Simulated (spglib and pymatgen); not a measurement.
Space group R-3c, hexagonal axes (No. 167); a = 9.739 Å, b = 9.739 Å, c = 11.127 Å, α = 90.00°, β = 90.00°, γ = 120.00°

```csv
atom,site,symmetry,x,y,z
Sr,18e,.2,0.3654,0.3654,0.2500
Mg,6a,32,0.0000,0.0000,0.2500
Rh,6b,-3.,0.0000,0.0000,0.0000
O,36f,1,0.1728,0.1518,0.1147
```

Question: List the spots of the zero-order Laue zone for the beam along [001].

Answer: one of each Friedel pair, out to 0.62 1/Å (kinematic intensities, thin crystal, no double diffraction; above 0.5 % of the strongest):

```
hkl     g (1/Å)  d (Å)  I (%)
------  -------  -----  -----
300       0.356  2.811    100
3 -3 0    0.356  2.811    100
030       0.356  2.811    100
4 -2 0    0.411  2.435    1.8
220       0.411  2.435    1.8
2 -4 0    0.411  2.435    1.8
5 -1 0    0.543  1.840    1.1
5 -4 0    0.543  1.840    1.1
410       0.543  1.840    1.1
4 -5 0    0.543  1.840    1.1
140       0.543  1.840    1.1
1 -5 0    0.543  1.840    1.1
6 -3 0    0.616  1.623     27
330       0.616  1.623     27
3 -6 0    0.616  1.623     27
```

Coordinates from mp-16984 of the Materials Project (computed, not measured). (spglib and pymatgen; tolerance 0.01 Å.)
